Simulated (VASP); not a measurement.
# TeS: structure and properties in VASP

Aim: relax TeS, then compute properties on the relaxed cell. The steps: rough relaxation of the start cell, relaxing cell and atoms (optPBE-vdW), density, ELF and potential (optPBE-vdW), bands along the symmetry lines (optPBE-vdW), total and projected DOS (optPBE-vdW), core-level energies (optPBE-vdW) and field gradients at the nuclei (optPBE-vdW). The cell is invented: it takes the structure of a Materials Project entry for Te (space group 166 there), with some of its atoms replaced by other elements, volume scaled by an estimate. It may not be a known or stable phase.

Calculated with VASP 6.6.1; optPBE-vdW; plane waves and PAW (Te, S); invented cell.

Report form: the programs' logs are mostly left out.

## Step 1: The starting structure

Before any relaxation, the start is as follows. It takes space group P2/m (No. 10, monoclinic). The conventional cell has a = 2.995 Å, b = 4.379 Å, c = 4.087 Å, α = 90.00°, β = 95.80°, γ = 90.00°. Te has 2 Te at 2.99 Å and 4 S at 2.99 Å nearest. Nearest to S lie 2 S at 2.99 Å and 4 Te at 2.99 Å. It derives from Te. it takes the structure of a Materials Project entry for Te (space group 166 there), with some of its atoms replaced by other elements, volume scaled by an estimate. Farther neighbours and most contacts between anions are not listed.

As a file:

```cif
data_structure
_symmetry_space_group_name_H-M 'P 1'
_symmetry_Int_Tables_number 1
_cell_length_a 2.9947
_cell_length_b 4.3786
_cell_length_c 4.0867
_cell_angle_alpha 90.000
_cell_angle_beta 95.796
_cell_angle_gamma 90.000
_cell_volume 53.31
loop_
_atom_site_label
_atom_site_type_symbol
_atom_site_fract_x
_atom_site_fract_y
_atom_site_fract_z
_atom_site_occupancy
Te1 Te 0.50000 0.00000 0.50000 1
S2 S 0.50000 0.50000 0.00000 1
```

## Step 2: Rough relaxation of the start cell

The start is only an estimate, so a cheap relaxation brings it near a minimum before any careful run. optPBE-vdW pairs nonlocal correlation with a PBE-like exchange and tends to long distances. LUSE_VDW switches on a nonlocal correlation term for dispersion.

File INCAR:

```
SYSTEM = TeS
PREC = Normal
ENCUT = 400
EDIFF = 1E-05
NELM = 60
ISMEAR = -1
SIGMA = 0.05
LREAL = .FALSE.
ALGO = Fast
GGA = OR
AGGAC = 0
LUSE_VDW = .TRUE.
LASPH = .TRUE.
NBANDS = 12
LORBIT = 11
LWAVE = .FALSE.
LCHARG = .FALSE.
IBRION = 2
NSW = 40
ISIF = 3
EDIFFG = -0.04
```

File POSCAR:

```
TeS
1.0
    2.9947120000      0.0000000000      0.0000000000
    0.0000000000      4.3786320000      0.0000000000
   -0.4126660000      0.0000000000      4.0657710000
Te S
1 1
Direct
    0.5000000000      0.0000000000      0.5000000000
    0.5000000000      0.5000000000      0.0000000000
```

File KPOINTS:

```
Automatic mesh
0
Gamma
6 4 4
0 0 0
```

The projector-augmented-wave data sets are Te and S (PBE family, release 64).

Command:

```console
mpirun -np 1 vasp_std
```

Run time: 6.1 min. Hardware: 1 MPI rank of Intel Xeon Platinum 8259CL at 2.50GHz (Skylake/Cascade Lake), shared host; peak memory 0.24 GiB.

The k-mesh is coarse for a metal. This relaxation is a rough one on cheap settings, only to bring the start near its minimum. The PAW data sets were made with PBE, which is usual practice but a small mismatch for other functionals. The run keeps the 4 symmetry operations of its start, so it cannot find a distortion of lower symmetry.

Step by step (22 of 30):

```
step  energy less that of the first step (eV)  largest force (eV/Å)  pressure (GPa)  volume (Å³)
   1                                   0.0000                0.0000           -3.15        53.31
   2                                  -0.0750                0.0000            1.89        49.31
   4                                  -0.0866                0.0000            0.21        50.64
   5                                  -0.1400                0.0000           -1.72        52.94
   7                                  -0.1754                0.0000           -4.33        56.52
   8                                  -0.1752                0.0000           -3.64        55.41
   9                                  -0.1761                0.0000           -3.84        55.89
  11                                  -0.1799                0.0000           -3.98        56.15
  12                                  -0.1847                0.0000           -4.14        56.53
  13                                  -0.1918                0.0000           -4.39        57.30
  15                                  -0.1967                0.0000           -4.47        58.13
  16                                  -0.2056                0.0000           -4.27        57.93
  18                                  -0.2604                0.0000           -2.21        56.15
  19                                  -0.2488                0.0000            1.48        53.79
  20                                  -0.2685                0.0000           -0.94        55.26
  22                                  -0.2786                0.0000           -0.72        54.65
  23                                  -0.2890                0.0000           -0.32        53.74
  24                                  -0.2892                0.0000            0.71        51.91
  26                                  -0.2928                0.0000            0.15        52.77
  27                                  -0.2946                0.0000            0.16        52.79
  29                                  -0.3008                0.0000            0.20        52.90
  30                                  -0.3010                0.0000            0.19        52.89
```

```
     cell as run  before  after   change
           a (Å)   2.995  3.480  +16.2 %
           b (Å)   4.379  3.897  -11.0 %
           c (Å)   4.087  3.900   -4.6 %
           β (°)   95.80  90.05   -6.0 %
volume (Å³/atom)   26.66  26.45   -0.8 %
```

The relaxed structure:

```
Te S
1.0
     3.47344    0.00000    0.21030
     0.00000    3.89746    0.00000
    -0.23927    0.00000    3.89255
Te S
1 1
Direct
  0.50000 0.00000 0.50000
  0.50000 0.50000 0.00000
```

This step gave:

- electrons: 12
- bands: 12
- irreducible k-points: 42
- symmetry operations: 4
- free energy (TOTEN): -3.269 eV
- energy at zero smearing: -3.266 eV
- Fermi energy: 5.490 eV
- pressure: 0.1896 GPa
- metallic: yes
- SCF cycles over all ionic steps: 192

It ends with forces that vanish by symmetry and a pressure of 0.19 GPa.

## Step 3: Relaxing cell and atoms (optPBE-vdW)

Properties are meant for the cell that this level of theory prefers, so cell and atoms are relaxed first (ISIF = 3) until forces and stress are small; EDIFFG sets the threshold.

File INCAR:

```
SYSTEM = TeS
PREC = Accurate
ENCUT = 400
EDIFF = 1E-06
NELM = 100
ISMEAR = -1
SIGMA = 0.05
LREAL = .FALSE.
ALGO = Normal
GGA = OR
AGGAC = 0
LUSE_VDW = .TRUE.
LASPH = .TRUE.
NBANDS = 12
LORBIT = 11
LWAVE = .FALSE.
LCHARG = .FALSE.
IBRION = 2
NSW = 60
ISIF = 3
EDIFFG = -0.01
```

File POSCAR:

```
TeS
1.0
    3.8986788500      0.0000000000      0.0000000000
    0.0000000000      3.8986788500      0.0000000000
    0.0000000000      0.0000000000      3.4798008600
Te S
1 1
Direct
    0.0000000000      0.0000000000      0.5000000000
    0.5000000000      0.5000000000      0.5000000000
```

File KPOINTS:

```
Automatic mesh
0
Gamma
7 7 8
0 0 0
```

The cell reached was symmetrised within 0.01 Å before this step, which raises the operations from 4 to 16, which the run then keeps.

Command:

```console
mpirun -np 1 vasp_std
```

The job ended after 3 min (1 MPI rank; peak memory 0.31 GiB).

The run keeps the 16 symmetry operations of its start, so it cannot find a distortion of lower symmetry.

Relaxation path:

```
step  energy less that of the first step (eV)  largest force (eV/Å)  pressure (GPa)  volume (Å³)
   1                                   0.0000                0.0000            0.28        52.89
   2                                  -0.0033                0.0000           -0.57        53.25
   3                                  -0.0033                0.0000           -0.56        53.24
   4                                  -0.0050                0.0000           -0.24        52.69
   5                                  -0.0051                0.0000           -0.12        52.51
   6                                  -0.0051                0.0000            0.10        52.39
   7                                  -0.0052                0.0000            0.01        52.44
```

```
conventional cell, symmetrised  before  after  change
                         a (Å)   3.899  3.920  +0.6 %
                         b (Å)   3.899  3.920  +0.6 %
                         c (Å)   3.480  3.412  -1.9 %
              volume (Å³/atom)   26.45  26.22  -0.9 %
```

The relaxed structure:

```
Te S
1.0
     3.92019    0.00000    0.00000
     0.00000    3.92019    0.00000
     0.00000    0.00000    3.41238
Te S
1 1
Direct
  0.00000 0.00000 0.50000
  0.50000 0.50000 0.50000
```

This step gave:

| Item | Value |
| --- | --- |
| irreducible k-points | 50 |
| symmetry operations | 16 |
| free energy (TOTEN) | -3.221 eV |
| energy at zero smearing | -3.218 eV |
| Fermi energy | 5.776 eV |
| pressure | 0.01462 GPa |
| SCF cycles over all ionic steps | 42 |

It ends with forces that vanish by symmetry and a pressure of 0.01 GPa.

## Step 4: Density, ELF and potential (optPBE-vdW)

A single point on the relaxed cell gives a clean self-consistent state, with density, ELF and potential written out.

Changes to INCAR since step 3:

```diff
@@ -16,6 +16,5 @@
 LWAVE = .FALSE.
-LCHARG = .FALSE.
-IBRION = 2
-NSW = 60
-ISIF = 3
-EDIFFG = -0.01
+LCHARG = .TRUE.
+ISIF = 2
+LELF = .TRUE.
+LVHAR = .TRUE.
```

File POSCAR:

```
TeS
1.0
    3.9201868337      0.0000000000      0.0000000000
    0.0000000000      3.9201868337      0.0000000000
    0.0000000000      0.0000000000      3.4123819499
Te S
1 1
Direct
    0.0000000000      0.0000000000      0.5000000000
    0.5000000000      0.5000000000      0.5000000000
```

KPOINTS is that of step 3.

Command:

```console
mpirun -np 1 vasp_std
```

The job ended after 41 s (1 MPI rank; peak memory 0.31 GiB).

This step gave:

```
SCF cycles : 13
pressure   : 0.01671 GPa
```

Valence electrons inside each PAW sphere by angular momentum. Sphere charges, by row:

```
atom  s (e)  p (e)  d (e)  tot (e)
 Te1  1.458  1.689  0.059    3.206
  S2  1.408  2.205      0    3.613
```

Electrostatic potential energy in the ab plane at fractional z = 0.500, with atoms of Te and S within 0.2 Å of it. With pseudopotentials it is smooth inside the atoms' cores, unlike the true potential.

Ten even steps from '0' (-100 eV) to '9' (2 eV), each cell a mean:
```
00369999998520
12589999999742
56799999999875
88999988899998
99999754589999
99998411258999
99997300148999
99998410158999
99999643479999
99999987899999
67899999999986
23689999999753
01379999998620
00269999998510
```
Columns run along a (3.9 Å; values clipped at the 3rd and 97th percentile), rows up along b (3.9 Å). Atoms in or near the plane, at fractional coordinates: Te at (0.00, 0.00), S at (0.50, 0.50).

Valence density in the ab plane at fractional z = 0.500, with atoms of Te and S within 0.2 Å of it. It is the smooth field of the valence electrons, not physical close to the nuclei.

Values in e/Å³, 14 rows by 14 columns, each cell a mean:
```
-0.1  0.1  0.4  0.5  0.3  0.2  0.1  0.1  0.1  0.2  0.4  0.5  0.3  0.0
 0.3  0.4  0.5  0.4  0.3  0.2  0.2  0.1  0.2  0.2  0.3  0.5  0.5  0.3
 0.5  0.5  0.5  0.4  0.3  0.3  0.3  0.3  0.3  0.3  0.3  0.4  0.5  0.5
 0.4  0.4  0.3  0.3  0.4  0.5  0.6  0.7  0.6  0.5  0.4  0.3  0.3  0.4
 0.2  0.2  0.2  0.3  0.5  0.8  1.0  1.0  1.0  0.7  0.5  0.3  0.2  0.2
 0.1  0.1  0.2  0.4  0.7  1.0  0.8  0.6  0.9  1.0  0.6  0.3  0.2  0.1
 0.1  0.1  0.2  0.4  0.8  1.0  0.4  0.0  0.6  1.0  0.7  0.3  0.1  0.1
 0.1  0.1  0.2  0.4  0.7  1.0  0.7  0.4  0.8  1.0  0.6  0.3  0.2  0.1
 0.2  0.2  0.2  0.3  0.6  0.9  1.0  1.0  1.0  0.8  0.5  0.3  0.2  0.2
 0.3  0.3  0.3  0.3  0.4  0.6  0.7  0.8  0.7  0.5  0.4  0.3  0.3  0.3
 0.5  0.5  0.4  0.4  0.3  0.3  0.4  0.4  0.4  0.3  0.3  0.4  0.4  0.5
 0.4  0.5  0.5  0.4  0.3  0.2  0.2  0.2  0.2  0.2  0.3  0.5  0.5  0.4
 0.0  0.2  0.5  0.5  0.3  0.2  0.1  0.1  0.1  0.2  0.4  0.5  0.4  0.1
-0.3  0.0  0.4  0.5  0.3  0.2  0.1  0.1  0.1  0.2  0.4  0.5  0.3 -0.1
```
Columns run along a (3.9 Å), rows up along b (3.9 Å). Atoms in or near the plane, at fractional coordinates: Te at (0.00, 0.00), S at (0.50, 0.50).

ELF in the ab plane at fractional z = 0.500, with atoms of Te and S within 0.2 Å of it. It is the smooth field of the valence electrons, not physical close to the nuclei.

Ten even steps from '_' (0.08) to '@' (0.83), each cell a mean:
```
%%@@@@@@##--____..==%%@@@@%%
@@@@@@@@**--::..::==##@@@@@@
@@@@@@##++++++**++++**%%@@@@
%%%%**++**%%%%%%%%##****##%%
======++%%@@@@@@@@@@##++====
....--**@@@@##**%%@@%%++::..
____--##@@%%++--**@@%%**..__
__..--**@@@@**++##@@%%++::__
------**%%@@@@%%@@@@%%++----
####**++##%%@@@@@@%%**++**##
@@@@%%**++****##**++++##@@@@
@@@@@@%%**--------==**@@@@@@
%%@@@@@@##--..__..==%%@@@@@@
##%%@@@@##--____..==%%@@@@%%
```
Columns run along a (3.9 Å), rows up along b (3.9 Å). Atoms in or near the plane, at fractional coordinates: Te at (0.00, 0.00), S at (0.50, 0.50).

In this run the pressure is 0.02 GPa, small enough to go on.

## Step 5: Bands along the symmetry lines (optPBE-vdW)

The mesh alone shows little of the dispersion and can miss band extrema, so KPOINTS_OPT adds a path through the symmetry points after the self-consistent cycle.

Changes to INCAR since step 4:

```diff
@@ -13,8 +13,5 @@
 LASPH = .TRUE.
-NBANDS = 12
+NBANDS = 18
 LORBIT = 11
 LWAVE = .FALSE.
-LCHARG = .TRUE.
-ISIF = 2
-LELF = .TRUE.
-LVHAR = .TRUE.
+LCHARG = .FALSE.
```

POSCAR is that of step 4.

KPOINTS is that of step 4.

File KPOINTS_OPT:

```
Line mode
16
Line-mode
Reciprocal
  0.00000000   0.00000000   0.00000000 GAMMA
  0.00000000   0.50000000   0.00000000 X

  0.00000000   0.50000000   0.00000000 X
  0.50000000   0.50000000   0.00000000 M

  0.50000000   0.50000000   0.00000000 M
  0.00000000   0.00000000   0.00000000 GAMMA

  0.00000000   0.00000000   0.00000000 GAMMA
  0.00000000   0.00000000   0.50000000 Z

  0.00000000   0.00000000   0.50000000 Z
  0.00000000   0.50000000   0.50000000 R

  0.00000000   0.50000000   0.50000000 R
  0.50000000   0.50000000   0.50000000 A

  0.50000000   0.50000000   0.50000000 A
  0.00000000   0.00000000   0.50000000 Z

  0.00000000   0.50000000   0.00000000 X
  0.00000000   0.50000000   0.50000000 R

  0.50000000   0.50000000   0.00000000 M
  0.50000000   0.50000000   0.50000000 A
```

Command:

```console
mpirun -np 1 vasp_std
```

Wall time 2.1 min (1 MPI rank); peak memory 0.31 GiB.

Spin-orbit coupling is off here; with elements this heavy it splits and shifts levels by tenths of an eV or more.

Numbers from this step:

| Property | Result |
| --- | --- |
| bands | 18 |
| pressure | 0.01857 GPa |

The electronic bands at the labelled points (eV, zero at the Fermi level; # counts the bands kept):

```
          point     #2     #3     #4     #5     #6     #7    #8    #9
              Γ  -4.51  -4.51  -1.52   2.56   2.74   2.74  3.14  4.92
0.53 of the way  -3.85  -3.44  -1.08   0.47   0.72   1.85  5.32  5.61
              X  -2.64  -1.62  -1.61  -1.54  -0.49   1.04  7.00  7.03
0.47 of the way  -5.16  -4.87  -0.40   1.25   1.50   2.01  7.48  7.60
              M  -6.64  -6.64  -0.28   1.56   4.05   4.05  7.90  8.52
0.47 of the way  -5.86  -3.14  -0.75  -0.21   1.62   3.25  6.18  7.20
              Γ  -4.51  -4.51  -1.52   2.56   2.74   2.74  3.14  4.92
0.47 of the way  -4.28  -4.28  -3.68   0.61   2.99   2.99  3.59  8.27
              Z  -5.67  -3.96  -3.96  -1.00   3.39   3.39  4.38  6.43
0.53 of the way  -5.11  -3.32  -2.74  -2.01   1.13   1.49  6.03  6.56
              R  -4.09  -3.39  -2.24  -0.95  -0.75  -0.70  6.67  7.68
0.47 of the way  -4.51  -4.14  -3.84  -3.18   2.19   2.71  4.54  4.77
              A  -5.93  -5.93  -3.48  -2.89   3.15   3.15  4.72  4.72
0.47 of the way  -5.20  -4.61  -2.47  -2.35   0.49   3.90  4.09  6.36
              Z  -5.67  -3.96  -3.96  -1.00   3.39   3.39  4.38  6.43
      jump to X  -2.64  -1.62  -1.61  -1.54  -0.49   1.04  7.00  7.03
0.47 of the way  -2.47  -2.05  -1.98  -1.22  -1.19  -1.11  7.83  8.75
              R  -4.09  -3.39  -2.24  -0.95  -0.75  -0.70  6.67  7.68
      jump to M  -6.64  -6.64  -0.28   1.56   4.05   4.05  7.90  8.52
0.47 of the way  -6.35  -6.35  -1.61  -1.16   4.06   4.06  5.61  5.61
              A  -5.93  -5.93  -3.48  -2.89   3.15   3.15  4.72  4.72
```

Of the projections kept (Te, S), the largest for each band there; the rest of the weight can lie on other orbitals:

```
point       #2       #3      #4       #5       #6       #7       #8       #9
    Γ   S 0.58   S 0.58  S 0.69  Te 0.66  Te 0.56  Te 0.56  Te 1.00  Te 0.92
    X   S 0.94  Te 0.75  S 0.76  Te 1.00   S 0.99  Te 1.00  Te 0.52  Te 0.96
    M  Te 0.50  Te 0.50  S 1.00  Te 1.00   S 0.61   S 0.61  Te 1.00   S 0.94
    Γ   S 0.58   S 0.58  S 0.69  Te 0.66  Te 0.56  Te 0.56  Te 1.00  Te 0.92
    Z  Te 0.63   S 0.61  S 0.61   S 0.61  Te 0.61  Te 0.61  Te 1.00  Te 1.00
    R  Te 1.00   S 0.98  S 0.94   S 0.74  Te 1.00  Te 0.79  Te 0.50  Te 1.00
```

There is no gap at this level.

[end of part 1 of 2]

[Lines on the potential files, build, host, timing and source positions are cut from VASP's logs without a mark.]

[Logs are printed without paths, hosts, clocks, repeated set-up lines and the standing remarks that a program may print on its own settings, such as how far it seeks lower states.]

[Hosts, paths, dates, database ids (printed as entryN), source tags and the programs' standing remarks are cut or masked in the printed files.]

[A measured line is paired with the nearest computed mode of its activity, which favours agreement.]

[In band tables of VASP the shares of atoms and orbitals are scaled to a sum of 1 inside the atoms' spheres.]
